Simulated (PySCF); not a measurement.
Gas-phase reaction: 2 Cu + 2 HCO ⇌ 2 CuH + O2 + 2 C

Computed with PySCF and rigid-rotor harmonic-oscillator thermochemistry at 1 bar. † marks an energy on the PBE0/def2-TZVP geometry and frequencies. MP2 and CCSD(T) freeze the core. Open shells (unrestricted): Cu (multiplicity 2), HCO (multiplicity 2), O2 (multiplicity 3), C (multiplicity 3, electronic degeneracy 9); the rest are closed-shell singlets. Spin-orbit splitting is ignored; it lowers the true energy and changes the entropy of C. Cu: all electrons, no relativistic terms. MP2 isn't extrapolated to the basis-set limit; its ΔH°(298 K) is 1299.8 kJ in def2-SVP and 1288.6 kJ in def2-TZVPP. CCSD(T) isn't extrapolated to the basis-set limit; its ΔH°(298 K) is 1244.5 kJ in def2-SVP and 1234.8 kJ in def2-TZVPP. The harmonic model lacks anharmonicity and excited electronic states, which grow with temperature; levels with a mode under 35 cm⁻¹ are left out. Warning, large T1 diagnostic: CuH (CCSD(T)/def2-SVP†, CCSD(T)/def2-TZVPP†).

ΔH° and ΔS° at 298 K: BLYP/def2-TZVP† 1264 kJ, 133 J/K; CCSD(T)/def2-SVP† 1245 kJ, 133 J/K; CCSD(T)/def2-TZVPP† 1235 kJ, 133 J/K; M06-2X/def2-TZVP† 1338 kJ, 133 J/K; MP2/def2-SVP† 1300 kJ, 133 J/K.

Q: With the heat capacities included, give log10 K (1 bar) at 500, 600, 800, 1200, 2000 K from BLYP/def2-TZVP†, CCSD(T)/def2-SVP†, CCSD(T)/def2-TZVPP†, M06-2X/def2-TZVP†, MP2/def2-SVP†.

A: 
```json
[
 {"T (K)": "500", "BLYP/def2-TZVP†": "-125.0", "CCSD(T)/def2-SVP†": "-123.0", "CCSD(T)/def2-TZVPP†": "-121.9", "M06-2X/def2-TZVP†": "-132.8", "MP2/def2-SVP†": "-128.7"},
 {"T (K)": "600", "BLYP/def2-TZVP†": "-102.9", "CCSD(T)/def2-SVP†": "-101.2", "CCSD(T)/def2-TZVPP†": "-100.4", "M06-2X/def2-TZVP†": "-109.4", "MP2/def2-SVP†": "-106.0"},
 {"T (K)": "800", "BLYP/def2-TZVP†": "-75.3", "CCSD(T)/def2-SVP†": "-74.0", "CCSD(T)/def2-TZVPP†": "-73.4", "M06-2X/def2-TZVP†": "-80.1", "MP2/def2-SVP†": "-77.6"},
 {"T (K)": "1200", "BLYP/def2-TZVP†": "-47.6", "CCSD(T)/def2-SVP†": "-46.7", "CCSD(T)/def2-TZVPP†": "-46.3", "M06-2X/def2-TZVP†": "-50.8", "MP2/def2-SVP†": "-49.1"},
 {"T (K)": "2000", "BLYP/def2-TZVP†": "-25.4", "CCSD(T)/def2-SVP†": "-24.9", "CCSD(T)/def2-TZVPP†": "-24.6", "M06-2X/def2-TZVP†": "-27.3", "MP2/def2-SVP†": "-26.3"}
]
```
